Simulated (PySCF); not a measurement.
Gas-phase reaction: B(OH)₃ = HBO₂ + H₂O

Method: PySCF energies (xtb for GFN2) plus ideal-gas RRHO corrections (1 bar). † marks an energy on the PBE0/def2-TZVP geometry and frequencies; other levels use their own. 6-31G* has spherical d functions here. All species are closed-shell singlets. B3LYP is the form with VWN-RPA correlation. The harmonic model lacks anharmonicity and excited electronic states, which grow with temperature; levels with a mode under 35 cm⁻¹ are left out. Internal rotation in B(OH)₃ is treated as a harmonic vibration of one conformer, which makes the entropy rough.

| level | ΔE electronic, kJ | ΔH°(298 K), kJ | ΔS°(298 K), J/K | ΔG°(800 K), kJ |
|---|---|---|---|---|
| B3LYP/6-31G* | 234 | 222 | 162 | 92 |
| GFN2-xTB | 150 | 140 | 161 | 11 |
| PBE/def2-SVP | 243 | 231 | 161 | 103 |
| PBE0/def2-QZVP† | 232 | 220 | 161 | 91 |
| PBE0/def2-SVP† | 259 | 247 | 161 | 118 |
ΔH° is lowest at GFN2-xTB and highest at PBE0/def2-SVP†. No reference value is set beside these.
